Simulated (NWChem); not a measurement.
Isomers of C₃H₃NOSi, each optimised at PBE0/def2-SVP with NWChem, gas phase unless a solvent is named. Flexible species stand in one conformer each, which need not be the lowest.  Relative energies count from the lowest isomer at each level and are electronic, without zero-point energy, on those geometries.

A: N#CC1=C[SiH2]O1
B: C#C[SiH2]OC#N
C: C(#C)[SiH2]N=C=O
D: N#CC1=CO[SiH2]1

Which isomer is lowest, and do the levels agree? Levels: PBE0/def2-SVP; PBE/def2-TZVP; B3LYP/def2-TZVP; BLYP/def2-TZVP; PBE0/def2-TZVP; LDA (Slater exchange, VWN5)/def2-TZVP.

All put C lowest.
```csv
quantity,A,B,C,D
"relative energy, PBE0/def2-SVP (kcal/mol)",15.0,31.4,0.0,7.7
"relative energy, PBE/def2-TZVP (kcal/mol)",14.4,29.1,0.0,7.6
"relative energy, B3LYP/def2-TZVP (kcal/mol)",19.2,27.1,0.0,12.6
"relative energy, BLYP/def2-TZVP (kcal/mol)",20.3,27.1,0.0,13.7
"relative energy, PBE0/def2-TZVP (kcal/mol)",14.0,28.6,0.0,7.1
"relative energy, LDA (Slater exchange, VWN5)/def2-TZVP (kcal/mol)",10.2,30.7,0.0,3.1
```
